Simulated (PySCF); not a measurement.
A series of substituents X on one scaffold: HS-X. Isolated molecules, 0 K electronic values unless said otherwise. One relaxed conformer stands for each flexible species; it need not be the lowest. Strings in code marks are SMILES.

The S1–T1 gap (TDA) from two functionals at the same geometries (B3LYP-D3(BJ)/def2-TZVP), both in PySCF: PBE-D3(BJ)/def2-TZVP and B3LYP-D3(BJ)/def2-TZVP. B3LYP has the VWN-RPA correlation part, as in Gaussian. Excitations are Tamm–Dancoff values on a coarser integration grid. The basis has no diffuse functions, so Rydberg states are missing or too high.

```tsv
species	PBE-D3(BJ)/def2-TZVP (eV)	B3LYP-D3(BJ)/def2-TZVP (eV)
X = hydroxy (`OS` (H–O–S–H torsion 91°))	0.90	0.88
X = methoxy (`COS` (C–O–S–H torsion 81°))	0.89	0.87
X = dimethylamino	0.52	0.70
X = cyano	0.42	0.43
X = carboxy (`O=C(O)S` (S–C–O–H torsion 180°, O–C–S–H torsion 0°))	0.69	0.58
X = ethynyl	0.38	0.38
X = borono (`OB(O)S`)	0.35	0.42
X = difluoromethyl	0.58	0.58
X = cyclopropyl	0.50	0.51
X = methylamino (`CNS` (C–N–S–H torsion 61°))	0.62	0.66
```

Over these rows, drawn at random from the members with no instability flagged (it was tested for open shells, ions and some series alone), PBE minus B3LYP-D3(BJ): mean -0.02 eV, from -0.18 eV to +0.11 eV.
